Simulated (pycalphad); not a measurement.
All values are pycalphad results on the COST 507 light-alloy database (1999) (1 atm), not direct measurements. The data set is of 1999 and partly superseded. Amounts are mole fractions of atoms.

Task: Give the equilibrium state of Zn-11.67Cu (wt.%) at 630 K.

Result: HCP_A3, fraction 0.911, with 12.7 Cu wt.%; HCP_ZN, fraction 0.089, with 1.4 Cu wt.%.

Task: Give the equilibrium state of Zn-11.67Cu (wt.%) at 750 K.

Result: HCP_A3, fraction 0.748, with 14.5 Cu wt.%; LIQUID, fraction 0.252, with 3.4 Cu wt.%.

HCP_A3 is hcp; HCP_ZN is hcp (Zn). In Cu-Zn the hcp model also describes the ε phase near CuZn₄.
